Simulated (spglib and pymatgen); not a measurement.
Dy2MgSe4 structure problem

An unreduced description of a crystal follows.

```xyz
14
Lattice="-1.1702 11.5528 -0.3790 0.3289 -5.9926 -5.6099 -6.8713 4.7682 -11.5118" Properties=species:S:1:pos:R:3 pbc="T T T"
Dy    -6.0375     2.5546   -12.1172
Dy    -6.4581     5.3347   -15.1116
Dy    -3.0224     2.9506    -9.3558
Dy    -3.1869     5.9469    -6.5508
Mg    -1.4050     4.8090    -2.2230
Mg    -4.9688     7.0849   -10.8786
Se    -2.8496     3.1145    -6.5130
Se    -3.2549     5.7936    -9.3986
Se    -3.5242     8.7794    -6.5887
Se    -2.7899     0.1077    -9.3129
Se    -6.6952     8.1737   -15.2598
Se    -6.3794     5.3832   -12.2604
Se    -6.8657    11.2789   -12.3530
Se    -6.2210     2.4957   -14.9634
```

Determine the space group and list the independent atoms.

Cubic, point group m-3m, Pearson symbol cF56, spinel structure; the primitive cell holds 14 atoms. Sites, in one of the equivalent choices of origin:

Space group Fd-3m, origin choice 1 (No. 227); a = b = c = 11.618 Å, α = β = γ = 90.00°

```tsv
atom	site	symmetry	x	y	z
Dy	16c	.-3m	0.1250	0.1250	0.1250
Mg	8b	-43m	0.5000	0.5000	0.5000
Se	32e	.3m	0.3705	0.3705	0.3705
```

Structure: Materials Project mp-1232083, relaxed with DFT. Analysis: spglib and pymatgen, 0.01 Å.
